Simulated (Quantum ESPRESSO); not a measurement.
```
CELL_PARAMETERS angstrom
      0.00000     4.37572     4.37572
      4.37572     0.00000     4.37572
      4.37572     4.37572     0.00000
ATOMIC_POSITIONS crystal
  Na 0.50000 0.50000 0.50000
  Sc 0.00000 0.00000 0.00000
  Tl 0.25000 0.25000 0.25000
  Tl 0.75000 0.75000 0.75000
  F  0.76686 0.23314 0.23314
  F  0.23314 0.76686 0.76686
  F  0.23314 0.76686 0.23314
  F  0.76686 0.23314 0.76686
  F  0.23314 0.23314 0.76686
  F  0.76686 0.76686 0.23314
```
Geometry: a computed entry of the Materials Project; it was not checked against measured cells. It is NaScTl2F6 in Fm-3m; whether this form has been observed was not checked. Stability against distortions was not tested. The run has no spin polarisation.

With PBE (a modified build of Quantum ESPRESSO; gradients by PAW reconstruction on its ground state; JTH PAW datasets, 30 Ha):

```json
[
 {"quantity": "Vzz F (a.u.)", "PBE": "0.191"}
]
```

Cores are frozen. Against all-electron runs on small test molecules, this scheme's |Vzz| missed by −6 to +4 % (−29 % in KF) on F.

Problem. What does the LDA, on its own JTH datasets and the same geometry, give?

Solution. 
| quantity | LDA | LDA − PBE |
|---|---|---|
| Vzz F (a.u.) | 0.178 | -0.013 |

As single numbers, gradients under 0.02 a.u. lie near what cutoff and mesh leave (some 0.003 a.u. in our sweeps).
